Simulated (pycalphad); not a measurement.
**Effect of Al content in Mg-Cu-Al**

Source of the numbers: pycalphad with the COST 507 light-alloy database (1999); pressure 1 atm. The database dates from 1999; later assessments differ in places, in temperatures and in the compounds included. Phase fractions are per mole of atoms.

One of these alloys has its liquidus at 917 K, its solidus at 798 K, and holds hcp 0.99, LAVES_C36 0.01 at 530 K. Which?
A) Mg-0.5208Cu-0.8292Al (wt.%)
B) Mg-0.5199Cu-2.484Al (wt.%)
C) Mg-0.5195Cu-3.309Al (wt.%)

A, Mg-0.5208Cu-0.8292Al (wt.%). The others: Mg-0.5199Cu-2.484Al (wt.%), liquidus 909, solidus 794; Mg-0.5195Cu-3.309Al (wt.%), liquidus 904, solidus 784

Database names, with the compositions (at.%) that they take in these runs: LAVES_C36: Al 32-37 Cu 30-35 Mg 33.
